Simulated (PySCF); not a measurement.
Gas-phase reaction: 2 Sb(CH3)3 + C6H6 ⇌ 2 Sb + 4 C3H6 (propylene)

Energies from PySCF (xtb for GFN2), thermal terms from the rigid-rotor harmonic-oscillator model, ideal gas at 1 bar. † marks an energy on the PBE0/def2-TZVP geometry and frequencies; other levels use their own. CCSD(T) freezes the core. Open shells (unrestricted): Sb (multiplicity 4); the rest are closed-shell singlets. GFN2 has no spin-polarisation term. B3LYP is the form with VWN-RPA correlation. Sb: scalar-relativistic def2 core potential, no spin-orbit coupling. CCSD(T) isn't extrapolated to the basis-set limit. The harmonic model lacks anharmonicity and excited electronic states, which grow with temperature; levels with a mode under 35 cm⁻¹ are left out. Internal rotation in C3H6 (propylene) is treated as a harmonic vibration of one conformer, which makes the entropy rough. Soft modes under 120 cm⁻¹ make the harmonic entropy rough for Sb(CH3)3.

ΔH° and ΔS° at 298 K: B3LYP/def2-TZVP† 445 kJ, 435 J/K; BLYP/def2-TZVP† 446 kJ, 435 J/K; CCSD(T)/def2-SVP† 301 kJ, 435 J/K; GFN2-xTB 466 kJ, 429 J/K; HF/def2-TZVP† 104 kJ, 435 J/K.

Task: With the heat capacities included, give log10 K (1 bar) at 500, 800, 1000, 1800, 2500 K from B3LYP/def2-TZVP†, BLYP/def2-TZVP†, CCSD(T)/def2-SVP†, GFN2-xTB, HF/def2-TZVP†.

Result: 
```csv
T (K),B3LYP/def2-TZVP†,BLYP/def2-TZVP†,CCSD(T)/def2-SVP†,GFN2-xTB,HF/def2-TZVP†
500,-23.9,-24.1,-8.9,-26.4,11.7
800,-7.0,-7.0,2.4,-8.6,15.3
1000,-1.4,-1.5,6.1,-2.8,16.4
1800,8.1,8.1,12.3,7.2,18.0
2500,11.3,11.2,14.3,10.6,18.4
```
